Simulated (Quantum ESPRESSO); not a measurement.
# A self-consistent single point of Mg9Si5 (P1, 28 atoms in the cell) with Quantum ESPRESSO

Method: PBEsol, GBRV 1.5 ultrasoft (PBESOL) pseudopotentials (plane waves; Quantum ESPRESSO 7.5).

This input was run:

```fortran
&CONTROL
    calculation = 'scf'
    prefix = 'mg9si5'
    outdir = './tmp'
    pseudo_dir = './'
    verbosity = 'high'
    tprnfor = .true.
    tstress = .true.
/
&SYSTEM
    ibrav = 0
    nat = 28
    ntyp = 2
    ecutwfc = 40
    ecutrho = 200
    occupations = 'smearing'
    smearing = 'cold'
    degauss = 0.019992
/
&ELECTRONS
    conv_thr = 1.0d-9
    mixing_beta = 0.7
/
ATOMIC_SPECIES
Mg    24.3050  mg_pbesol_v1.4.uspp.F.UPF
Si    28.0850  si_pbesol_v1.uspp.F.UPF
ATOMIC_POSITIONS {crystal}
Mg    0.569985000    0.442785000    0.350438000
Mg    0.891114000    0.226914000    0.353772000
Mg    0.102236000    0.760911000    0.356695000
Mg    0.546799000    0.099269000    0.515879000
Mg    0.787100000    0.810117000    0.181870000
Mg    0.791604000    0.839115000    0.510666000
Mg    0.827824000    0.809256000    0.858010000
Mg    0.568845000    0.414043000    0.022966000
Mg    0.196602000    0.329314000    0.878938000
Mg    0.150831000    0.914820000    0.657288000
Mg    0.407546000    0.006501000    0.879273000
Mg    0.817431000    0.157685000    0.023604000
Mg    0.943906000    0.242857000    0.658898000
Mg    0.061967000    0.659013000    0.009084000
Mg    0.533100000    0.450751000    0.674204000
Mg    0.250576000    0.488682000    0.178454000
Mg    0.287341000    0.589313000    0.524439000
Mg    0.465840000    0.018949000    0.183844000
Si    0.151292000    0.074929000    0.042665000
Si    0.571501000    0.864075000    0.690821000
Si    0.206184000    0.173503000    0.496678000
Si    0.177726000    0.120735000    0.271372000
Si    0.785016000    0.378903000    0.841596000
Si    0.523071000    0.807662000    0.349468000
Si    0.482712000    0.736888000    0.016434000
Si    0.839315000    0.446463000    0.187338000
Si    0.869679000    0.509104000    0.519365000
Si    0.192718000    0.627601000    0.766184000
K_POINTS {automatic}
3 3 2  0 0 0
CELL_PARAMETERS {angstrom}
   7.133620000     0.000000000     0.000000000
  -3.488979000     6.238114000     0.000000000
  -0.023838000    -0.929425000    12.461285000
```

Output (repeated stretches shortened):

```
     G-vector sticks info
     --------------------
     sticks:   dense  smooth     PW     G-vecs:    dense   smooth      PW
     Sum        2529    2029    563               178777   127949   18579

     bravais-lattice index     =            0
     lattice parameter (alat)  =      13.4806  a.u.
     unit-cell volume          =    3742.1631 (a.u.)^3
     number of atoms/cell      =           28
     number of atomic types    =            2
     number of electrons       =       220.00
     number of Kohn-Sham states=          132
     kinetic-energy cutoff     =      40.0000  Ry
     charge density cutoff     =     200.0000  Ry
     scf convergence threshold =      1.0E-09
     mixing beta               =       0.7000
     number of iterations used =            8  plain     mixing
     Exchange-correlation= SLA  PW   PSX  PSC
                           (   1   4  10   8   0   0   0)

     crystal axes: (cart. coord. in units of alat)
               a(1) = (   1.000000   0.000000   0.000000 )
               a(2) = (  -0.489090   0.874467   0.000000 )
               a(3) = (  -0.003342  -0.130288   1.746839 )

     reciprocal axes: (cart. coord. in units 2 pi/alat)
               b(1) = (  1.000000  0.559300  0.043628 )
               b(2) = ( -0.000000  1.143554  0.085292 )
               b(3) = (  0.000000 -0.000000  0.572463 )

     ./mg_pbesol_v1.4.uspp.F.UPF
     Pseudo is Ultrasoft, Zval = 10.0
     Using radial grid of  821 points,  7 beta functions with:
     Q(r) pseudized with  8 coefficients,  rinner =    1.200   1.200   1.200
                                                       1.200   1.200

     ./si_pbesol_v1.uspp.F.UPF
     Pseudo is Ultrasoft + core correction, Zval =  4.0
     Using radial grid of  899 points,  6 beta functions with:
     Q(r) pseudized with  8 coefficients,  rinner =    0.900   0.900   0.900
                                                       0.900   0.900

   [... lines left out ...]
        28        Si     tau(  28) = (  0.1927180  0.6276010  0.7661840  )

     number of k points=    10  Marzari-Vanderbilt smearing, width (Ry)=  0.0200
                       cart. coord. in units 2pi/alat
        k(    1) = (   0.0000000   0.0000000   0.0000000), wk =   0.1111111
        k(    2) = (   0.0000000   0.0000000  -0.2862313), wk =   0.1111111
        k(    3) = (   0.0000000   0.3811847   0.0284307), wk =   0.2222222
        k(    4) = (   0.0000000   0.3811847  -0.2578007), wk =   0.2222222
        k(    5) = (   0.3333333   0.1864334   0.0145428), wk =   0.2222222
        k(    6) = (   0.3333333   0.1864334  -0.2716885), wk =   0.2222222
        k(    7) = (   0.3333333   0.5676181   0.0429735), wk =   0.2222222
        k(    8) = (   0.3333333   0.5676181  -0.2432579), wk =   0.2222222
        k(    9) = (   0.3333333  -0.1947512  -0.0138879), wk =   0.2222222
        k(   10) = (   0.3333333  -0.1947512  -0.3001192), wk =   0.2222222

     Dense  grid:   178777 G-vectors     FFT dimensions: (  64,  64, 108)

     Smooth grid:   127949 G-vectors     FFT dimensions: (  60,  60,  96)

     Initial potential from superposition of free atoms

     starting charge     214.5894, renormalised to     220.0000
     Self-consistent Calculation

     iteration #  1     ecut=    40.00 Ry     beta= 0.70
     Davidson diagonalization with overlap

---- Real-time Memory Report at c_bands before calling an iterative solver
           708 MiB given to the printing process from OS
           571 MiB allocation reported by mallinfo(arena+hblkhd)
------------------
     ethr =  1.00E-02,  avg # of iterations =  6.5

     total energy              =   -2346.56739219 Ry
     estimated scf accuracy    <       3.61401850 Ry

     iteration #  2     ecut=    40.00 Ry     beta= 0.70
     Davidson diagonalization with overlap

---- Real-time Memory Report at c_bands before calling an iterative solver
          1249 MiB given to the printing process from OS
           626 MiB allocation reported by mallinfo(arena+hblkhd)
------------------
     ethr =  1.64E-03,  avg # of iterations =  2.6

     total energy              =   -2346.48548953 Ry
     estimated scf accuracy    <       3.88081814 Ry

     iteration #  3     ecut=    40.00 Ry     beta= 0.70
   [... lines left out ...]
------------------
     ethr =  1.64E-03,  avg # of iterations =  5.7

     total energy              =   -2345.38487412 Ry
     estimated scf accuracy    <      31.05520852 Ry

   [... 11 blocks of this kind left out ...]

     iteration # 15     ecut=    40.00 Ry     beta= 0.70
     Davidson diagonalization with overlap

---- Real-time Memory Report at c_bands before calling an iterative solver
          1275 MiB given to the printing process from OS
           657 MiB allocation reported by mallinfo(arena+hblkhd)
------------------
     ethr =  8.38E-12,  avg # of iterations =  3.6

     total energy              =   -2347.80182676 Ry
     estimated scf accuracy    <          3.3E-09 Ry

     iteration # 16     ecut=    40.00 Ry     beta= 0.70
     Davidson diagonalization with overlap

---- Real-time Memory Report at c_bands before calling an iterative solver
          1275 MiB given to the printing process from OS
           657 MiB allocation reported by mallinfo(arena+hblkhd)
------------------
     ethr =  1.49E-12,  avg # of iterations =  3.4
     End of self-consistent calculation

          k = 0.0000 0.0000 0.0000 ( 16017 PWs)   bands (ev):

   -69.4966 -69.4827 -69.3165 -69.2953 -69.2340 -69.2139 -69.2090 -69.2038
   -69.1453 -69.1242 -69.1222 -69.1144 -69.0713 -69.0659 -68.9862 -68.9786
   -68.9673 -68.9614 -36.4618 -36.4545 -36.4470 -36.4432 -36.4393 -36.4300
   -36.2989 -36.2825 -36.2766 -36.2633 -36.2548 -36.2340 -36.2059 -36.1992
   -36.1858 -36.1826 -36.1794 -36.1776 -36.1759 -36.1740 -36.1696 -36.1632
   -36.1585 -36.1508 -36.1247 -36.1023 -36.1015 -36.0995 -36.0948 -36.0877
   -36.0843 -36.0838 -36.0787 -36.0761 -36.0732 -36.0658 -36.0439 -36.0388
   -36.0364 -36.0304 -36.0298 -36.0250 -35.9554 -35.9536 -35.9507 -35.9456
   -35.9455 -35.9420 -35.9363 -35.9361 -35.9341 -35.9269 -35.9239 -35.9223
    -3.2903  -2.6430  -2.3707  -1.3314  -1.0690  -0.9161  -0.8047  -0.6354
    -0.1972   0.2191   1.8324   1.9998   2.0764   2.1287   2.3521   2.4339
     2.5916   2.6855   2.7853   2.8164   2.9340   3.0893   3.1193   3.4167
     3.5396   3.7426   4.2225   4.6672   4.8425   4.9834   5.2022   5.2870
     5.4245   5.5694   6.0721   6.2378   6.4339   6.5125   6.8961   7.0816
     7.2314   7.5481   7.9967   8.1632   8.3084   8.4106   8.7744   8.8100
     8.8620   9.0985   9.4060   9.5053   9.5761   9.6962   9.8612   9.9754
    10.0201  10.1207  10.2171  10.3152

     occupation numbers
     1.0000   1.0000   1.0000   1.0000   1.0000   1.0000   1.0000   1.0000
     1.0000   1.0000   1.0000   1.0000   1.0000   1.0000   1.0000   1.0000
     1.0000   1.0000   1.0000   1.0000   1.0000   1.0000   1.0000   1.0000
     1.0000   1.0000   1.0000   1.0000   1.0000   1.0000   1.0000   1.0000
     1.0000   1.0000   1.0000   1.0000   1.0000   1.0000   1.0000   1.0000
     1.0000   1.0000   1.0000   1.0000   1.0000   1.0000   1.0000   1.0000
     1.0000   1.0000   1.0000   1.0000   1.0000   1.0000   1.0000   1.0000
     1.0000   1.0000   1.0000   1.0000   1.0000   1.0000   1.0000   1.0000
     1.0000   1.0000   1.0000   1.0000   1.0000   1.0000   1.0000   1.0000
     1.0000   1.0000   1.0000   1.0000   1.0000   1.0000   1.0000   1.0000
   [... lines left out ...]
     the Fermi energy is     6.6063 ev
!    total energy              =   -2347.80182677 Ry
   [... lines left out ...]

     convergence has been achieved in  16 iterations

     Forces acting on atoms (cartesian axes, Ry/au):

     atom    1 type  1   force =    -0.00148803   -0.00470733    0.00228296
     atom    2 type  1   force =    -0.00095229    0.00195345   -0.00248608
     atom    3 type  1   force =     0.00812362   -0.00506332   -0.00042454
     atom    4 type  1   force =    -0.00724269   -0.00949405   -0.00313569
     atom    5 type  1   force =     0.00344210    0.00293034    0.00113864
     atom    6 type  1   force =    -0.00636982   -0.00357279   -0.00070845
   [... 17 lines left out ...]
     atom   24 type  2   force =    -0.00818728    0.00009905    0.00171801
     atom   25 type  2   force =    -0.00138287    0.01086180   -0.00008065
     atom   26 type  2   force =     0.00229899   -0.00392554   -0.00318073
     atom   27 type  2   force =     0.00202292   -0.00272291   -0.00355057
     atom   28 type  2   force =     0.00135533    0.00268910   -0.00353382

     Total force =     0.035118     Total SCF correction =     0.000079

          total   stress  (Ry/bohr**3)                   (kbar)     P=      -12.85
  -0.00009135   0.00000339   0.00000435          -13.44        0.50        0.64
   0.00000339  -0.00008344  -0.00000642            0.50      -12.27       -0.94
   0.00000435  -0.00000642  -0.00008733            0.64       -0.94      -12.85

   JOB DONE.
```

The run converged in 16 iterations.

The starting cell comes from a database of computed structures (which also holds hypothetical and non-ambient phases and stackings), without a prior relaxation at this level. Its atoms were displaced at random from the sites of space group no. 1.

Cost on one core of a shared machine: roughly 20 min.
